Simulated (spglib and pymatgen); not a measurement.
```cif
data_Ge3Pr6S14
_chemical_formula_sum 'Pr6 Ge3 S14'
_space_group_name_H-M_alt 'P3'
_space_group_IT_number 143
_space_group_name_Hall 'P 3'
_cell_length_a 10.32952
_cell_length_b 10.32952
_cell_length_c 5.81539
_cell_angle_alpha 90.000
_cell_angle_beta 90.000
_cell_angle_gamma 120.000
loop_
_atom_site_label
_atom_site_type_symbol
_atom_site_symmetry_multiplicity
_atom_site_Wyckoff_symbol
_atom_site_fract_x
_atom_site_fract_y
_atom_site_fract_z
_atom_site_occupancy
Pr1 Pr 3 d 0.30910 0.10050 0.75660 1
Pr2 Pr 3 d 0.02550 0.56630 0.24800 1
Ge1 Ge 1 a 0.00000 0.00000 0.17290 1
Ge2 Ge 1 b 0.33333 0.66667 0.66380 1
Ge3 Ge 1 c 0.66667 0.33333 0.51330 1
S1 S 3 d 0.14670 0.22510 0.01930 1
S2 S 3 d 0.18650 0.44130 0.51290 1
S3 S 1 a 0.00000 0.00000 0.54700 1
S4 S 1 b 0.33333 0.66667 0.03890 1
S5 S 3 d 0.41380 0.17030 0.27470 1
S6 S 3 d 0.57850 0.07790 0.76220 1
```

**Question.** Which tensor components does the point group allow?

**Answer.** 
* **Point group**: 3
* **Centre of inversion**: no
* **Chiral (Sohncke) group**: yes
* **Spontaneous polarisation**: allowed, components z
* **Dielectric tensor**: 2 independent; non-zero ε11, ε22, ε33
* **Piezoelectric tensor**: 6 independent; non-zero d11, d12, d14, d15, d16, d21, d22, d24, d25, d26, d31, d32, d33
* **Elastic tensor**: 7 independent; non-zero C11, C12, C13, C14, C15, C22, C23, C24, C25, C33, C44, C46, C55, C56, C66

(Cartesian frame: a along x, b in the xy plane; Voigt indices.)

Structure: Materials Project mp-1219880, relaxed with DFT. By spglib and pymatgen, symprec 0.01 Å.
